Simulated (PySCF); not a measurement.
Gas-phase reaction: 3 ZrI₄ + 2 O₃ → 3 ZrO₂ + 6 I₂

Energies from PySCF, thermal terms from the rigid-rotor harmonic-oscillator model, ideal gas at 1 bar. † marks an energy on the PBE0/def2-TZVP geometry and frequencies. All species are closed-shell singlets. I, Zr: scalar-relativistic def2 core potential, no spin-orbit coupling. Strong static correlation: O₃.

BLYP/def2-TZVP† gives ΔH°(298 K) = 172 kJ.

Problem. What do PBE0/def2-SVP†, r2SCAN/def2-TZVP†, ωB97X-V/def2-TZVP† give?

Solution. PBE0/def2-SVP†: 397 kJ; r2SCAN/def2-TZVP†: 397 kJ; ωB97X-V/def2-TZVP†: 317 kJ. For scale, ΔH°(298 K) is 172 kJ at this level, 307 kJ at ωB97M-V/def2-TZVP†, and runs from 172 to 482 kJ over the 16 levels computed.
